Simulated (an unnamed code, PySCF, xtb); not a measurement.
Breaking a bond: SMILES FCF, singlet. The C1–F5 bond (C1 also carries F, H, H; F5 carries nothing else) is stretched with both fragments frozen at the PBE0/def2-TZVP optimised geometry.

Levels: UKS-B3LYP/6-31G* = PySCF with unrestricted B3LYP/6-31G*, spherical d; RHF/STO-3G = restricted Hartree-Fock/STO-3G (PySCF); GFN1-xTB (xtb); MRCISD+Q = FIC MRCISD+Q on CASSCF(2,2)/cc-pVTZ, frozen core (unnamed code).

Energies relative to the lowest point of each curve near equilibrium, in eV; the last columns give the difference from MRCISD+Q:

```
R / Å  UKS-B3LYP/6-31G*  RHF/STO-3G  GFN1-xTB  MRCISD+Q  UKS-B3LYP/6-31G* − MRCISD+Q  RHF/STO-3G − MRCISD+Q  GFN1-xTB − MRCISD+Q
-----  ----------------  ----------  --------  --------  ---------------------------  ---------------------  -------------------
1.10              2.391       3.631     1.921     2.235                        0.156                  1.396               -0.314
1.15              1.386       2.217     1.057     1.274                        0.112                  0.943               -0.217
1.21              0.620       1.081     0.427     0.548                        0.072                  0.533               -0.121
1.27              0.200       0.404     0.108     0.160                        0.039                  0.244               -0.052
1.31              0.059       0.148     0.018     0.039                        0.020                  0.109               -0.021
1.35              0.003       0.016     0.000     0.000                        0.003                  0.016                0.000
1.36              0.000       0.000     0.005     0.001                       -0.001                 -0.001                0.004
1.42              0.056       0.023     0.097     0.081                       -0.025                 -0.058                0.017
1.47              0.178       0.172     0.238     0.221                       -0.043                 -0.048                0.017
1.55              0.467       0.596     0.543     0.538                       -0.071                  0.059                0.005
1.68              1.071       1.606     1.153     1.182                       -0.111                  0.424               -0.029
1.82              1.784       2.916     1.865     1.929                       -0.146                  0.986               -0.064
2.02              2.769       4.837     2.837     2.938                       -0.169                  1.899               -0.101
2.22              3.622       6.569     3.659     3.784                       -0.162                  2.785               -0.125
2.40              4.141       7.877     4.239     4.356                       -0.215                  3.521               -0.117
2.68              4.644       9.428     4.867     4.895                       -0.251                  4.533               -0.028
2.97              4.954      10.502     5.250     5.147                       -0.193                  5.355                0.103
3.31              5.165      11.270         —     5.260                       -0.095                  6.010                    —
3.58              5.263      11.644         —     5.294                       -0.031                  6.350                    —
4.08              5.353      12.052         —     5.316                        0.037                  6.736                    —
4.75              5.389      12.359         —     5.322                        0.067                  7.036                    —
```

UKS-B3LYP/6-31G* is furthest from MRCISD+Q at 2.68 (-0.251 eV, below); its mean absolute difference over the points is 0.096 eV.

RHF/STO-3G is furthest from MRCISD+Q at 4.75 (7.036 eV, above); its mean absolute difference over the points is 2.335 eV.

GFN1-xTB is furthest from MRCISD+Q at 1.10 (-0.314 eV, below); its mean absolute difference over the points is 0.079 eV.

Dashes: no converged value, or the column stops at the first point that the program doubted or that broke a chosen test of continuity, which isn't proof of a fault.

The unrestricted determinant behind UKS-B3LYP/6-31G* is spin-contaminated at 2.22 to 4.75 Å (<S²> up to 1.0, against 0.00 for a pure singlet). The restricted form behind RHF/STO-3G keeps the bonding electrons paired and can't separate into open-shell fragments.
